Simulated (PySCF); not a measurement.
Gas-phase reaction: 2 SnHCl → SnCl₂ + SnH₂

Computed with PySCF and rigid-rotor harmonic-oscillator thermochemistry at 1 bar. † marks an energy on the PBE0/def2-TZVP geometry and frequencies. CCSD(T) freezes the core. All species are closed-shell singlets. Sn: scalar-relativistic def2 core potential, no spin-orbit coupling. SnHCl, SnH₂: computed as isolated molecules; such fragments, hydroxides, amides, oligomers or adducts are transient or little studied in the gas. CCSD(T) isn't extrapolated to the basis-set limit.

M06-2X/def2-TZVP† gives ΔH°(298 K) = -10 kJ.

Question: What do CCSD(T)/def2-SVP†, PBE0/def2-SVP†, ωB97X-V/def2-TZVP† give?

Answer: CCSD(T)/def2-SVP†: -15 kJ; PBE0/def2-SVP†: -15 kJ; ωB97X-V/def2-TZVP†: -13 kJ. For scale, ΔH°(298 K) is -10 kJ at this level, -14 kJ at ωB97M-V/def2-TZVP†, and runs from -17 to -1 kJ over the 18 levels computed.
